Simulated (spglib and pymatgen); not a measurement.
Space group P4/nmm, origin choice 1 (No. 129); a = b = 4.6306 Å, c = 10.5864 Å, α = β = γ = 90.00°

```
atom  site  symmetry       x       y       z
----  ----  --------  ------  ------  ------
Ce      2c       4mm  0.0000  0.5000  0.2437
Sn      2b      -4m2  0.5000  0.5000  0.5000
Sn      2c       4mm  0.5000  0.0000  0.1256
Pt      2a      -4m2  0.0000  0.0000  0.0000
Pt      2c       4mm  0.5000  0.0000  0.3699
```

Question: What layers does a cut along (110) meet, and what is the surface unit cell?

Answer: Surface mesh 6.549 Å × 10.586 Å, angle 90.0°, area 69.33 Å². The stacking repeats (up to a lateral shift) every 3.274 Å. Layers (atoms within 0.1 Å grouped), per mesh:

| layer | height (Å) | atoms | gap to next (Å) |
|---|---|---|---|
| 1 | 0.00 | Ce2 Pt2 Sn2 | 1.64 |
| 2 | 1.64 | Pt2 Sn2 | 1.64 |

The structure is the DFT-relaxed one (GGA, GGA+U or r2SCAN) of Materials Project entry mp-672267. By spglib and pymatgen, symprec 0.01 Å.
